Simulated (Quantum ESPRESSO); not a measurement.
How a calculation on RuO₂ (P4_2/mnm, 6 atoms in the cell) responds to its settings

```
CELL_PARAMETERS angstrom
      4.55736     0.00000     0.00000
      0.00000     4.55736     0.00000
      0.00000     0.00000     3.16330
ATOMIC_POSITIONS crystal
  Ru 0.50000 0.50000 0.50000
  Ru 0.00000 0.00000 0.00000
  O  0.80544 0.19456 0.50000
  O  0.19456 0.80544 0.50000
  O  0.30544 0.30544 0.00000
  O  0.69456 0.69456 0.00000
```

Base run A: PBE, GBRV 1.5 ultrasoft (PBE) pseudopotentials in Quantum ESPRESSO, self-consistent single point.

Its settings: ecutwfc = 40 Ry; ecutrho = 320 Ry; occupations = smearing; smearing = methfessel-paxton; degauss = 0.0073499 Ry; potentials = {Ru: ru_pbe_v1.2.uspp.F.UPF, O: o_pbe_v1.2.uspp.F.UPF}; K_POINTS = automatic 8 8 10 0 0 0; conv_thr = 1e-10 Ry.

The starting cell comes from a database of computed structures (which also holds hypothetical and non-ambient phases and stackings), without a prior relaxation at this level. Its lattice was rescaled by a random factor within 2.5 % of one. Spin polarisation is off. In the base run, with a pressure of about -7 GPa the cell is away from its equilibrium volume at this level.

ΔF is the free energy per atom less that of run A. 

| run | K_POINTS | ΔF (meV/atom) | pressure (GPa) | largest force (eV/Å) | k-points |
|---|---|---|---|---|---|
| A | automatic 8 8 10 0 0 0 | 0.00 | -7.11 | 0.101 | 90 |
| B | automatic 6 6 8 0 0 0 | 0.57 | -7.10 | 0.111 | 50 |
| C | automatic 6 6 8 1 1 1 | -0.54 | -7.14 | 0.087 | 24 |
| D | automatic 7 7 10 0 0 0 | -0.48 | -7.10 | 0.120 | 60 |
| E | automatic 7 7 10 1 1 1 | 0.05 | -7.11 | 0.116 | 50 |
| F | automatic 8 8 12 0 0 0 | 0.14 | -7.10 | 0.107 | 105 |
| G | automatic 8 8 12 1 1 1 | 0.10 | -7.10 | 0.108 | 60 |
| H | automatic 9 9 12 1 1 1 | -0.17 | -7.10 | 0.110 | 90 |
| I | automatic 8 8 10 0 0 1 | 0.19 | -7.10 | 0.105 | 75 |

Run F against A: The free energy stays essentially unchanged (within 1 meV/atom), the pressure moves little (-7.11 to -7.10 GPa) and the largest force goes from 0.101 to 0.107 eV/Å.

Run H against A: The free energy is nearly the same (within 1 meV/atom), the pressure hardly changes (-7.11 to -7.10 GPa) and the largest force goes from 0.101 to 0.110 eV/Å.
